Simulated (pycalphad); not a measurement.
**Effect of Sn content in Zr-Sn**

Computed with pycalphad from the COST 507 light-alloy database (1999), at 1 atm. The database dates from 1999; later assessments differ in places, in temperatures and in the compounds included. Phase fractions are per mole of atoms. Diffusion is slow at the low end, where real alloys seldom reach equilibrium.

Q: One of these alloys has its liquidus at 1914 K, its solidus at 1868 K, and holds SNZR4 0.93, HCP_A3 0.07 at 650 K. Which?
A. Zr-55.65Sn (at.%)
B. Zr-74.2Sn (at.%)
C. Zr-18.55Sn (at.%)

A: C, Zr-18.55Sn (at.%). The others: Zr-55.65Sn (at.%), liquidus 1991, solidus 1433; Zr-74.2Sn (at.%), liquidus 1597, solidus 502

Database names, with the compositions (at.%) that they take in these runs: SNZR4: Zr 80 Sn 20. HCP_A3 is hcp.
